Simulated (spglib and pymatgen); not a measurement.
The cell below is in an arbitrary setting: basis, origin, orientation and order of atoms are not standard.

```
CELL_PARAMETERS angstrom
      2.16354    -3.74736     0.00000
     -2.16354     3.74736    -5.52479
      4.32708     0.00000     0.00000
ATOMIC_POSITIONS crystal
  Pb 0.39558 0.23543 0.56234
  Pb 0.56225 0.73543 0.22900
  Pt 0.97892 0.48543 0.89567
  Pt 0.47892 0.98543 0.89567
```

### Question
Find the space group, the conventional cell and the occupied Wyckoff positions.

### Answer
Hexagonal, point group 6/mmm, Pearson symbol hP4, NiAs type structure; the primitive cell holds 4 atoms. Sites, in one of the equivalent choices of origin:

Space group P6₃/mmc (No. 194); a = b = 4.327 Å, c = 5.525 Å, α = β = 90.00°, γ = 120.00°

```
atom  site  symmetry       x       y       z
----  ----  --------  ------  ------  ------
Pt      2a      -3m.  0.0000  0.0000  0.0000
Pb      2c      -6m2  0.3333  0.6667  0.2500
```

Coordinates from mp-1066274 of the Materials Project (computed, not measured). By spglib and pymatgen, symprec 0.01 Å.
